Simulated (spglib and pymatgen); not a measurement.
Cu$_{3}$AsSe$_{4}$: tetragonal, a = 5.5595 Å, b = 5.5595 Å, c = 11.0502 Å, α = 90.00°, β = 90.00°, γ = 90.00°.

Problem. Compute d for (0 1 -1) and (0 3 -2) and their interplanar angle.

Solution. d(0 1 -1) = 4.966 Å, d(0 3 -2) = 1.757 Å, angle between normals 8.2°; both lie in the zone [100].

Problem. Compute d for (-2 2 3) and (-1 1 0) and their interplanar angle.

Solution. d(-2 2 3) = 1.734 Å, d(-1 1 0) = 3.931 Å, angle between normals 28.1°; both lie in the zone [-1 -1 0].

Problem. Give the spacings of the planes (110) and (0 -1 2) and the angle between them.

Solution. d(110) = 3.931 Å, d(0 -1 2) = 3.919 Å, angle between normals 119.9°; both lie in the zone [2 -2 -1].

The structure is the DFT-relaxed one (GGA, GGA+U or r2SCAN) of Materials Project entry mp-675626. (spglib and pymatgen; tolerance 0.01 Å.)
